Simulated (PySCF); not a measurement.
Gas-phase reaction: 2 GaCl₂ + O = Ga₂O + 2 Cl₂

Computed with PySCF and rigid-rotor harmonic-oscillator thermochemistry at 1 bar. † marks an energy on the PBE0/def2-TZVP geometry and frequencies; other levels use their own. CCSD(T) freezes the core. Open shells (unrestricted): GaCl₂ (multiplicity 2), O (multiplicity 3); the rest are closed-shell singlets. Spin-orbit splitting is ignored; it lowers the true energy and changes the entropy of O. Ga: all electrons, no relativistic terms. GaCl₂: computed as isolated molecules; such fragments, hydroxides, amides, oligomers or adducts are transient or little studied in the gas. CCSD(T) isn't extrapolated to the basis-set limit.

PBE0/def2-QZVP† gives ΔH°(298 K) = 0 kJ.

**Question.** What do PBE/def2-TZVP†, PBE0/def2-TZVP, CCSD(T)/def2-SVP† give?

**Answer.** PBE/def2-TZVP†: -72 kJ; PBE0/def2-TZVP: 8 kJ; CCSD(T)/def2-SVP†: 65 kJ. For scale, ΔH°(298 K) is 0 kJ at this level, -30 kJ at ωB97M-V/def2-TZVP†, and runs from -469 to 364 kJ over the 19 levels computed.
